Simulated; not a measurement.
**SiPb2 (model cell, started as cuprite): a soft mode frozen in**

Aim: this structure of SiPb2 (model cell, started as cuprite) is to be tested for unstable modes, and one is followed downhill.

Method: DFT PBE, scalar-relativistic, plane waves, PAW.

The structure was built from a prototype and need not be the compound's stable phase.

## Step 1: Set-up

The structure is cubic, space group Pn-3m (No. 224). The conventional cell has a = 6.148 Å, b = 6.148 Å, c = 6.148 Å, α = 90.00°, β = 90.00°, γ = 90.00°. Nearest to Si lie 4 Pb at 2.66 Å. Nearest to Pb lie 2 Si at 2.66 Å. Farther neighbours are not listed.

## Step 2: The dispersion

The cell comes from relaxations at this level that are not shown. Stability and thermal properties need the whole zone. Linear response on a 2×2×2 q mesh gives force constants as far as a supercell of that size would.

Input file input.yaml:

```yaml
crystal:
  lattice:
    - [6.1481006399, 0.0, 0.0]
    - [0.0, 6.1481006399, 0.0]
    - [0.0, 0.0, 6.1481006399]
  atoms:
    - { symbol: Si, position: [0.0, 0.0, 0.0] }
    - { symbol: Si, position: [0.5, 0.5, 0.5] }
    - { symbol: Pb, position: [0.25, 0.25, 0.25] }
    - { symbol: Pb, position: [0.75, 0.75, 0.25] }
    - { symbol: Pb, position: [0.75, 0.25, 0.75] }
    - { symbol: Pb, position: [0.25, 0.75, 0.75] }
kpoints:
  mp_grid: { grid: [6, 6, 6] }
hamiltonian:
  xc: pbe
scf:
  occupations: { method: methfessel_paxton, width: 0.2 }
output:
  eigenvalues: true
phonons:
  method: dfpt
  qmesh: [2, 2, 2]
  temperatures: { t_max: 1000, t_step: 50 }
  qpath:
    path:
      - [[0.0, 0.0, 0.0], [0.0, 0.5, 0.0], [0.5, 0.5, 0.0], [0.0, 0.0, 0.0], [0.5, 0.5, 0.5], [0.0, 0.5, 0.0]]
      - [[0.5, 0.5, 0.5], [0.5, 0.5, 0.0]]
    npoints: 10
```

Started as:

```sh
dft run input.yaml --threads 8 --pin off --max-ram 14336MiB --backend cpu --events-out ev --progress --plain --runs-dir out
```

Numbers of over 12 decimals in the logs are rounded to 6 here.

What it wrote:

```text
Warning: phonons: the dynamical matrix that this run interpolates holds no multipole term above the dipole-dipole one, and a site of this crystal is no centre of inversion, so its interpolated transverse optical and acoustic branches and sound speeds can stay off near Gamma, and the density of states and the thermodynamics with them. What a run solves at a wave vector of phonons.qpoints, Gamma apart, where the deck admits one, is free of this, and under fd what a larger phonons.supercell samples
Engine: dft, aarch64-unknown-linux-gnu
Pseudopotentials: kind: paw
Pseudopotential: Si, paw, valence charge 4, recommended cutoff 420 eV (normal), Si.paw
Pseudopotential: Pb, paw, valence charge 14, recommended cutoff 420 eV (normal), Pb.paw
Functional definition: PBE
  parameter kappa = 0.804
  parameter beta = 0.066725
  exchange = pbe_x(kappa = kappa, mu = beta*pi^2/3)
  correlation = pbe_c(beta = beta)
Crystal: 6 atoms, lattice volume = 232.393 Å³
Basis set: ecut = 420 eV, 4553 PW (Γ), exchange–correlation on 96×96×96 points (8 copies of the dense FFT grid, shifted against one another)
Bands: 39, of which v1, the nominal top of the filled ones, is band 32 counted from 1 (31 counted from 0)
Symmetry: 48 space group operations
k-points: 20 of 216
Non-local potential: Si, projectors of the file, l = 0: 2, l = 1: 2, l = 2: 2
Non-local potential: Pb, projectors of the file, l = 0: 2, l = 1: 2, l = 2: 2, l = 3: 2
PAW form: soft (Blöchl's): semilocal exchange-correlation on the pseudo side does not see the compensation charge
PAW one-centre angular grid: Si, 110 points (default); XC on 64 Gauss nodes
PAW one-centre angular grid: Pb, 590 points (default); XC on 64 Gauss nodes
Initial density: superposition of atomic densities (neutral atoms: chi_scale 0, normalization atom), corrected by the library's trained network
Initial wavefunctions: pseudopotential atomic-orbital guess
Functional: x = pbe(κ = 0.804, μ = 0.219515), c = pbe(β = 0.066725)
SCF iter   1: F=—  HF=-48892.348567 eV  |F-HF|=—  |Δ(HF+E_count)|=         —  Δρ=2.13e-3  dr2=2.37e-2  ethr=1.77e-3  ⟨swp⟩=11.0  Hψ=3740  notcnv=0
preconditioner: auto → Kerker (q_TF=auto, 2.201 Å⁻¹)  [metal: Δε(μ)=0.038 eV  Ē_g=14.021 eV  σ=0.200 eV  W_gap=0.16  n_scr=32 (ndim 8)  ℏωp=19.5 eV  f_vac=0.002  D(μ)=4.21/eV (n_scr^D=26)]
SCF iter   2: F=—  HF=-48892.350699 eV  |F-HF|=—  |Δ(HF+E_count)|=   2.13e-3  S|Δr|=    0.00e0  Δρ=1.27e-3  dr2=6.82e-3  ethr=3.70e-5  ⟨swp⟩=2.6  Hψ=1417  notcnv=0  defer=2
SCF iter   3: F=—  HF=-48892.351373 eV  |F-HF|=—  |Δ(HF+E_count)|=   6.75e-4  S|Δr|=    0.00e0  Δρ=3.22e-4  dr2=5.32e-4  ethr=1.07e-5  ⟨swp⟩=2.0  Hψ=926  notcnv=0  defer=2
SCF iter   4: F=—  HF=-48892.351551 eV  |F-HF|=—  |Δ(HF+E_count)|=   1.78e-4  S|Δr|=    0.00e0  Δρ=9.18e-5  dr2=3.28e-5  ethr=8.31e-7  ⟨swp⟩=2.0  Hψ=1003  notcnv=0  defer=2
SCF iter   5: F=—  HF=-48892.351573 eV  |F-HF|=—  |Δ(HF+E_count)|=   2.13e-5  S|Δr|=    0.00e0  Δρ=2.46e-5  dr2=2.23e-6  ethr=5.12e-8  ⟨swp⟩=2.0  Hψ=1033  notcnv=0  defer=2
SCF iter   6: F=—  HF=-48892.351535 eV  |F-HF|=—  |Δ(HF+E_count)|=   3.72e-5  S|Δr|=    0.00e0  Δρ=7.94e-6  dr2=1.92e-7  ethr=3.49e-9  ⟨swp⟩=2.8  Hψ=1407  notcnv=0  defer=2
SCF iter   7: F=—  HF=-48892.351536 eV  |F-HF|=—  |Δ(HF+E_count)|=   1.32e-7  S|Δr|=    0.00e0  Δρ=2.13e-6  dr2=1.13e-8  ethr=3.01e-10  ⟨swp⟩=2.0  Hψ=1427  notcnv=0  defer=2
SCF iter   8: F=—  HF=-48892.351536 eV  |F-HF|=—  |Δ(HF+E_count)|=   1.30e-8  S|Δr|=    0.00e0  Δρ=6.27e-7  dr2=1.99e-9  ethr=1.76e-11  ⟨swp⟩=2.0  Hψ=1013  notcnv=0  defer=2
SCF iter   9: F=—  HF=-48892.351536 eV  |F-HF|=—  |Δ(HF+E_count)|=   1.05e-9  S|Δr|=    0.00e0  Δρ=2.64e-7  dr2=2.31e-10  ethr=3.11e-12  ⟨swp⟩=3.0  Hψ=1476  notcnv=0  defer=2
SCF iter  10: F=—  HF=-48892.351536 eV  |F-HF|=—  |Δ(HF+E_count)|=  1.31e-10  S|Δr|=    0.00e0  Δρ=7.77e-8  dr2=2.07e-11  ethr=1.00e-12  ⟨swp⟩=2.0  Hψ=858  notcnv=0  defer=2
SCF iter  11: F=-48892.351536 eV  HF=-48892.351536 eV  |F-HF|=3.64e-11  |Δ(HF+E_count)|=  2.91e-11  S|Δr|=    0.00e0  Δρ=1.43e-8  dr2=7.08e-13  ethr=1.00e-12  ⟨swp⟩=11.8  Hψ=4312  notcnv=0
SCF 1 converged in 11 iterations: F = -48892.351536 eV  dr2 = 7.08e-13
  greatest PAW one-centre occupation: 0.979 electrons in one spin orbital (limit 2), on the Pb atom at site 4 (counted from 0), in its partial waves of l = 2
Initial density: read from a saved state, or passed on in memory by an earlier SCF of this step, an earlier step, the calling program or the single point that the run made first
iter 1 solved again at ethr=4.57e-7 eV; its pass at ethr=3.10e-3 eV (dr2=2.93e-4 eV) is discarded
SCF iter   1: F=—  HF=-48892.351574 eV  |F-HF|=—  |Δ(HF+E_count)|=         —  Δρ=6.98e-7  dr2=2.66e-9  ethr=4.57e-7  ⟨swp⟩=4.4  Hψ=6237  notcnv=0
eigensolver tolerance schedule: the retry pair's looser diagonalisation over-reported the residual by 109897.95 of it (diagonalisation noise at an unbounded share of the residual, at the tolerance the schedule requests for it); recorded, not acted on — ethr = c·dr2/N_el stays at c = 1.0e-1
preconditioner: auto → Kerker (q_TF=auto, 2.201 Å⁻¹)  [metal: Δε(μ)=0.051 eV  Ē_g=14.000 eV  σ=0.200 eV  W_gap=0.22  n_scr=32 (ndim 8)  ℏωp=19.5 eV  f_vac=0.000  D(μ)=4.16/eV (n_scr^D=26)]
SCF iter   2: F=—  HF=-48892.351536 eV  |F-HF|=—  |Δ(HF+E_count)|=   3.89e-5  S|Δr|=    0.00e0  Δρ=3.48e-7  dr2=6.04e-10  ethr=4.16e-12  ⟨swp⟩=4.3  Hψ=2484  notcnv=0
SCF iter   3: F=—  HF=-48892.351536 eV  |F-HF|=—  |Δ(HF+E_count)|=  8.73e-11  S|Δr|=    0.00e0  Δρ=2.30e-7  dr2=2.74e-10  ethr=1.00e-12  ⟨swp⟩=1.1  Hψ=782  notcnv=0
SCF iter   4: F=—  HF=-48892.351536 eV  |F-HF|=—  |Δ(HF+E_count)|=  5.82e-11  S|Δr|=    0.00e0  Δρ=1.32e-7  dr2=8.79e-11  ethr=1.00e-12  ⟨swp⟩=1.1  Hψ=781  notcnv=0
SCF iter   5: F=—  HF=-48892.351536 eV  |F-HF|=—  |Δ(HF+E_count)|=  7.28e-12  S|Δr|=    0.00e0  Δρ=9.73e-8  dr2=5.25e-11  ethr=1.00e-12  ⟨swp⟩=1.1  Hψ=783  notcnv=0
SCF iter   6: F=—  HF=-48892.351536 eV  |F-HF|=—  |Δ(HF+E_count)|=  1.46e-11  S|Δr|=    0.00e0  Δρ=8.84e-8  dr2=4.24e-11  ethr=1.00e-12  ⟨swp⟩=1.1  Hψ=782  notcnv=0
SCF iter   7: F=-48892.351536 eV  HF=-48892.351536 eV  |F-HF|=2.18e-11  |Δ(HF+E_count)|=    0.00e0  S|Δr|=    0.00e0  Δρ=3.25e-8  dr2=6.37e-12  ethr=1.00e-12  ⟨swp⟩=4.5  Hψ=2415  notcnv=0
SCF 2 converged in 7 iterations: F = -48892.351536 eV  dr2 = 6.37e-12
  greatest PAW one-centre occupation: 0.979 electrons in one spin orbital (limit 2), on the Pb atom at site 2 (counted from 0), in its partial waves of l = 2
phonons: the bands overlap, so this run is a metal and interpolates without the dipole-dipole term. If the crystal is really an insulator or semiconductor, its LO-TO splitting is missing
NSCF: frozen V_eff on 20 k-points
NSCF: frozen V_eff on 68 k-points
DFPT response loops at q = (0, 0, 0) (fractional): preconditioner auto → Kerker (q_TF=auto, 2.201 Å⁻¹) (partly filled bands, converged f_vac=0.000); β = 1.00, the filter's whole step (`scf.mixing.beta` (0.50) is not read by the response loops under this deck's `scf.mixing.preconditioner`; to damp them name `kerker` or `kerker_dos`, under which they read `scf.mixing.beta`, and type it under 1.00, their step now; both keys bind the ground state too); Broyden in place of MSR1
NSCF: frozen V_eff on 224 k-points
DFPT response loops at q = (0, 0, -0.5) (fractional): mixed as the last ones told, above
NSCF: frozen V_eff on 224 k-points
DFPT response loops at q = (0, -0.5, -0.5) (fractional): mixed as the last ones told, above
NSCF: frozen V_eff on 136 k-points
DFPT response loops at q = (-0.5, -0.5, -0.5) (fractional): mixed as the last ones told, above
SCF converged after 11 iterations
Stability not checked: this state was not tested for a lower state beside it, because cold or Methfessel-Paxton smearing, or corrected tetrahedra, fill the levels in a way that the test cannot read (fill_not_monotonic; see scf.lower_state_search)
Free energy (F): -48892.351536 eV
Harris-Foulkes:  -48892.351536 eV  (|F-HF|=3.64e-11)
Internal energy: -48892.352779 eV  (E = F + TS)
E sigma→0 (E₀):  -48892.351846 eV
Entropy (-TS):   0.001243 eV (0.207 meV/atom)
Fermi energy:    5.563664 eV
--- Per-component energies (eV) ---
  E_band       = -438.980096
  E_kinetic    = 1228.094507
  E_local      = -5602.453281  (includes V_loc(G=0)·N_el)
  E_nonlocal   = 1451.173243
  E_hartree    = 2222.606267
  E_xc         = -986.484078
  E_vxc        = -613.912188  (∫ρ·V_xc dr)
  E_paw        = -42649.121291  (= ΣΔE_a)
  E_vpaw       = -1347.095082  (= ΣTr[D̂ρ^β])
  E_aug_tail   = 0.000196  (compensation charges beyond the density's cutoff)
  E_ewald      = -4556.168342
  E_smearing   = 0.001243  (= −TS)
  E_closure    = -0.000000  (closes the sum)
  Σ components = -48892.351536   (vs F -48892.351536, Δ=0.00e0)
--- Band table (eV; the first three rows and the last of 20) ---
  k-point 0: bands = [... 28 lower, 2.9003, 3.8764, 3.8764, 6.7462, 6.7462, 6.7462, 6.7621, 6.7621, ... 3 higher]
  k-point 1: bands = [... 28 lower, 3.7456, 3.9922, 4.0474, 6.1619, 6.1619, 6.3512, 6.7946, 7.2252, ... 3 higher]
  k-point 2: bands = [... 28 lower, 4.3345, 4.5046, 4.7091, 5.5989, 5.8984, 5.8984, 6.6152, 6.7139, ... 3 higher]
  k-point 19: bands = [... 28 lower, 2.8918, 5.4460, 5.4460, 5.4460, 7.3157, 7.3157, 7.3157, 7.4999, ... 3 higher]
--- Phonons (Γ-DFPT): 2 representative perturbations + reference (Σ response iterations 7) ---
  ASR residual: 1.076e-5 → 0.000e0 eV/Å²; symmetrization residual: 2.628e-6 eV/Å²
  ASR residual per site (eV/Å²): 8.23e-6 8.23e-6 1.08e-5 1.08e-5 1.08e-5 1.08e-5
  Γ frequencies (cm⁻¹): -57.62 -57.62 -57.62 -47.14 -47.14 -47.14 -44.83 -44.83 0.00 0.00 0.00 110.34 195.26 195.26 195.26 247.62 247.62 247.62
--- Phonons (arbitrary-q DFPT): 4 irreducible q on the 2×2×2 mesh ---
  q = [0.0000, 0.0000, 0.0000] (star 1, of the zone-centre solve; hermiticity 1.20e-6, symmetrization 7.06e-12): -57.62 -57.62 -57.62 -47.14 -47.14 -47.14 -44.83 -44.83 -0.00 0.00 0.00 110.34 195.26 195.26 195.26 247.62 247.62 247.62
  q = [0.0000, 0.0000, -0.5000] (star 3, 4 solved perturbations in 284 linear systems a pass and spin channel, the states on 112 of 216 k-point pairs; hermiticity 2.35e-6, symmetrization 2.29e-12): -56.76 -56.76 -51.26 -51.26 -48.31 -48.31 -38.02 -38.02 -26.06 -26.06 66.03 66.03 173.37 173.37 233.23 233.23 260.55 260.55
  q = [0.0000, -0.5000, -0.5000] (star 3, 4 solved perturbations in 284 linear systems a pass and spin channel, the states on 112 of 216 k-point pairs; hermiticity 1.41e-6, symmetrization 1.37e-12): -56.69 -56.69 -51.46 -51.46 -40.54 -40.54 -40.11 -40.11 -25.94 -25.94 67.50 67.50 173.52 173.52 224.79 224.79 257.16 257.16
  q = [-0.5000, -0.5000, -0.5000] (star 1, 2 solved perturbations in 108 linear systems a pass and spin channel, the states on 68 of 216 k-point pairs; hermiticity 1.42e-6, symmetrization 2.16e-12): -67.89 -67.89 -67.89 -38.77 -38.77 -38.77 -36.25 -36.25 -22.26 -22.26 -22.26 111.81 210.17 210.17 210.17 247.21 247.21 247.21
  sum rule: each row above includes the acoustic sum rule's correction from the zone centre's row sums; it moved no ω² by more than (0.28 cm⁻¹)²
  mesh force constants: q→R imaginary residual 3.04e-17; ASR residual 1.076e-5 → 0.000e0 eV/Å²; symmetrization residual 4.885e-15 eV/Å²
  interpolated dispersion: 62 rows × 18 modes
  density of states and harmonic sums: on the 10×10×10 q-mesh, interpolated from the force constants of a 2×2×2 supercell (no non-analytic term)
  largest difference from the sums on the solved wave vectors: F 7.66e-2 eV, S 9.57e-5 and C_V 2.04e-5 eV/K
  zero-point energy: 0.090365 eV/cell   skipped modes (ω ≤ 0): 565, of them read as no rigid motion or as one in doubt: 562 (1.002e1 modes/cell left out, lowest -67.89 cm⁻¹)   left out of the sums: 5.57e-1 of the cell's modes: C_V's classical limit lies that fraction below 3 k_B per atom; for a crystal, a wire or a layer, F and S can be off by more, and a phonons.interpolated_qmesh denser along its periods is the remedy for the sampling
```

Wall time 4.6 min (8 threads of Arm Neoverse N1, shared host); peak memory 3.1 GiB; 35 min of CPU time.

In the SCF lines HF is the Harris–Foulkes energy and dr2 the Hartree energy of the density residual, in eV; the loop may stop once dr2 is under the threshold and the program's other checks hold. Hψ counts applications of the Hamiltonian.

This step gave:

```yaml
volume_per_atom: 38.73 Å³
gap_on_the_k_mesh: 0 eV
sum_rule_residual_before_enforcement: 1.08e-5 eV/Å²
lowest_frequency_on_the_path: -67.89 cm⁻¹
point_group: m-3m
highest_frequency_on_the_path_or_at_a_solved_wavevector: 262.3 cm⁻¹
highest_optical_mode_at_the_zone_centre_no_lo_to_term: 247.6 cm⁻¹
lowest_optical_zone_centre_mode: -57.62 cm⁻¹
lowest_mode_on_the_q_mesh_acoustic_modes_at_gamma_apart: -67.89 cm⁻¹
```

Frequencies (cm⁻¹) solved at each irreducible wavevector; negative means imaginary. Frequencies by wavevector, by row:

```csv
q in reciprocal lattice units,star,mode 1,mode 2,mode 3,mode 4,mode 16,mode 17,mode 18
0 0 0,1,-57.6,-57.6,-57.6,-47.1,247.6,247.6,247.6
0 0 -0.5,3,-56.8,-56.8,-51.3,-51.3,233.2,260.6,260.6
0 -0.5 -0.5,3,-56.7,-56.7,-51.5,-51.5,224.8,257.2,257.2
-0.5 -0.5 -0.5,1,-67.9,-67.9,-67.9,-38.8,247.2,247.2,247.2
```

Interpolated from a 2×2×2 q mesh. The phonon branches at the labelled points (cm⁻¹):

```csv
point,branch 1,branch 2,branch 3,branch 4,branch 15,branch 16,branch 17,branch 18
Γ,-58,-58,-58,-47,195,248,248,248
halfway,-54,-54,-52,-51,211,245,255,255
X,-57,-57,-51,-51,233,233,260,260
halfway,-57,-57,-51,-51,226,226,260,260
M,-57,-57,-52,-52,225,225,257,257
halfway,-55,-54,-54,-50,205,244,254,260
Γ,-58,-58,-58,-47,195,248,248,248
halfway,-60,-60,-48,-48,194,252,254,254
R,-68,-68,-68,-39,210,247,247,247
halfway,-65,-60,-49,-49,208,242,253,260
X,-57,-57,-51,-51,233,233,260,260
jump to R,-68,-68,-68,-39,210,247,247,247
halfway,-65,-65,-58,-44,213,240,254,254
M,-57,-57,-52,-52,225,225,257,257
```

Symmetry leaves 4 wavevectors to solve. The lowest mode among them, the acoustic zeros apart, lies at q = (-0.5, -0.5, -0.5) and is imaginary, 67.9i cm⁻¹, so the energy falls along it.

## Step 3: The mode frozen in, largest atomic shift 0 Å

The mode followed lies at q = (-0.5, -0.5, -0.5) with frequency 67.9i cm⁻¹ and is 3-fold degenerate, the softest among the wavevectors solved. At small amplitude the distorted cell has space group no. 141 by a symmetry search on the positions. The undistorted cell that holds it gives the zero of energy on the same k mesh.

System of this step: SiPb2 (model cell, started as cuprite). The structure is cubic, space group Pn-3m (No. 224). The conventional cell has a = 6.148 Å, b = 6.148 Å, c = 6.148 Å, α = 90.00°, β = 90.00°, γ = 90.00°. Nearest to Si lie 4 Pb at 2.66 Å. Pb has 2 Si at 2.66 Å nearest. Farther neighbours are not listed.

Input file input.yaml:

```yaml
crystal:
  lattice:
    - [6.1481006399, 6.1481006399, 0.0]
    - [6.1481006399, 0.0, 6.1481006399]
    - [6.1481006399, 0.0, -6.1481006399]
  atoms:
    - { symbol: Si, position: [0.0, 1.0, 1.0] }
    - { symbol: Si, position: [0.0, 0.5, 0.5] }
    - { symbol: Si, position: [0.5, 0.25, 0.75] }
    - { symbol: Si, position: [0.5, 0.75, 0.25] }
    - { symbol: Pb, position: [0.25, 0.125, 0.875] }
    - { symbol: Pb, position: [0.25, 0.625, 0.375] }
    - { symbol: Pb, position: [0.75, 0.125, 0.875] }
    - { symbol: Pb, position: [0.75, 0.625, 0.375] }
    - { symbol: Pb, position: [0.25, 0.625, 0.875] }
    - { symbol: Pb, position: [0.25, 0.125, 0.375] }
    - { symbol: Pb, position: [0.75, 0.125, 0.375] }
    - { symbol: Pb, position: [0.75, 0.625, 0.875] }
kpoints:
  mp_grid: { grid: [6, 6, 6] }
hamiltonian:
  xc: pbe
scf:
  occupations: { method: methfessel_paxton, width: 0.2 }
output:
  forces: true
  stress: true
  eigenvalues: true
```

What it wrote:

```text
[...]
Crystal: 12 atoms, lattice volume = 464.786 Å³
Basis set: ecut = 420 eV, 9185 PW (Γ), exchange–correlation on 120×120×120 points (8 copies of the dense FFT grid, shifted against one another)
Bands: 77, of which v1, the nominal top of the filled ones, is band 64 counted from 1 (63 counted from 0)
Symmetry: 96 space group operations
[...]
k-points: 16 of 216
[...]
k-point 0: bands = [... 60 lower, 5.4482, 5.4482, 5.4482, 6.7451, 6.7451, 6.7451, 6.7672, 6.7672, ... 9 higher]
  k-point 1: bands = [... 60 lower, 5.3471, 5.3471, 5.5360, 6.1623, 6.1623, 6.5377, 6.8164, 7.0060, ... 9 higher]
  k-point 2: bands = [... 60 lower, 5.0633, 5.0633, 5.4259, 5.5174, 5.8245, 5.8245, 6.5176, 6.5176, ... 9 higher]
  k-point 15: bands = [... 60 lower, 4.6779, 4.6779, 5.0617, 5.0617, 5.4589, 5.4589, 6.0830, 6.0830, ... 9 higher]
[key lines of the parts left out:]
SCF converged after 7 iterations
Free energy (F): -97784.732152 eV
Fermi energy:    5.590099 eV
P = ⅓ Tr σ = 0.0387 GPa (0.387 kbar)
```

The job ended after 6.8 s (8 threads; peak memory 1.9 GiB; 51 s of CPU time).

This step gave:

```
pressure                         : 0.03867 GPa
energy from the undistorted cell : 0 meV/atom
```

The run ends at a pressure of 0.04 GPa.

## Step 4: The mode frozen in, largest atomic shift 0.6 Å

The atoms are moved along the unstable eigenvector, the largest shift by 0.6 Å, with the cell fixed.

Input file input.yaml:

```yaml
crystal:
  lattice:
    - [6.1481006399, 6.1481006399, 0.0]
    - [6.1481006399, 0.0, 6.1481006399]
    - [6.1481006399, 0.0, -6.1481006399]
  atoms:
    - { symbol: Si, position: [0.0975911156, 0.9512044422, 0.9512044422] }
    - { symbol: Si, position: [-0.0975911156, 0.5487955578, 0.5487955578] }
    - { symbol: Si, position: [0.5975911156, 0.2012044422, 0.7012044422] }
    - { symbol: Si, position: [0.4024088844, 0.7987955578, 0.2987955578] }
    - { symbol: Pb, position: [0.231595738, 0.1774563528, 0.884202131] }
    - { symbol: Pb, position: [0.268404262, 0.5725436472, 0.365797869] }
    - { symbol: Pb, position: [0.731595738, 0.134202131, 0.9274563528] }
    - { symbol: Pb, position: [0.768404262, 0.615797869, 0.3225436472] }
    - { symbol: Pb, position: [0.231595738, 0.5909479091, 0.884202131] }
    - { symbol: Pb, position: [0.268404262, 0.1590520909, 0.365797869] }
    - { symbol: Pb, position: [0.731595738, 0.134202131, 0.3409479091] }
    - { symbol: Pb, position: [0.768404262, 0.615797869, 0.9090520909] }
kpoints:
  mp_grid: { grid: [6, 6, 6] }
hamiltonian:
  xc: pbe
scf:
  occupations: { method: methfessel_paxton, width: 0.2 }
output:
  forces: true
  stress: true
  eigenvalues: true
```

What it wrote:

```text
[...]
Crystal: 12 atoms, lattice volume = 464.786 Å³
Basis set: ecut = 420 eV, 9185 PW (Γ), exchange–correlation on 120×120×120 points (8 copies of the dense FFT grid, shifted against one another)
Bands: 77, of which v1, the nominal top of the filled ones, is band 64 counted from 1 (63 counted from 0)
Symmetry: 16 space group operations
[...]
k-points: 30 of 216
[...]
k-point 0: bands = [... 60 lower, 5.4234, 5.4234, 5.8461, 5.8841, 6.1738, 6.1738, 6.4846, 6.4846, ... 9 higher]
  k-point 1: bands = [... 60 lower, 5.3332, 5.3557, 5.4868, 5.9025, 5.9282, 6.1973, 6.3745, 6.4058, ... 9 higher]
  k-point 2: bands = [... 60 lower, 4.9739, 5.0371, 5.1467, 5.6283, 5.7022, 6.0035, 6.0926, 6.3135, ... 9 higher]
  k-point 29: bands = [... 60 lower, 4.7308, 4.7308, 5.0120, 5.0120, 5.5041, 5.5041, 5.8825, 5.8825, ... 9 higher]
[key lines of the parts left out:]
SCF converged after 8 iterations
Free energy (F): -97786.336634 eV
Fermi energy:    5.511322 eV
P = ⅓ Tr σ = -1.9004 GPa (-19.004 kbar)
```

It took 14 s on 8 threads; peak memory 2.2 GiB.

This step gave:

| Property | Result |
| --- | --- |
| pressure | -1.900 GPa |
| energy from the undistorted cell | -133.5 meV/atom |

The energy, extrapolated to zero smearing, is -133.49 meV/atom against the undistorted cell.

The run ends at a pressure of -1.90 GPa, with forces up to 0.61 eV/Å.

(Continued in part 2 of 2.)

[Logs are printed without paths, hosts, clocks, repeated set-up lines and the standing remarks that a program may print on its own settings, such as how far it seeks lower states.]

[Hosts, paths, dates, database ids (printed as entryN), source tags and the programs' standing remarks are cut or masked in the printed files.]
